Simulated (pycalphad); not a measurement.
CALPHAD calculation (pycalphad, COST 507 light-alloy database (1999)), 1 atm. The data set is of 1999 and partly superseded. Diffusion is slow at the low end, where real alloys seldom reach equilibrium.

**Al-1.472Cu-0.4647Mg (wt.%): equilibrium cooling sequence**

```csv
T (K),phases above,phases below
927.3,liquid,fcc + liquid
887.9,fcc + liquid,fcc
665.7,fcc,ALCU_THETA + fcc
555.6,ALCU_THETA + fcc,ALCU_THETA + fcc + SPHASE
```

Changes were sought between steps of 20 K, so a narrower field can be missed.

Database names, with the compositions (at.%) that they take in these runs: ALCU_THETA: Al 67 Cu 33; SPHASE: Al 50 Cu 25 Mg 25.
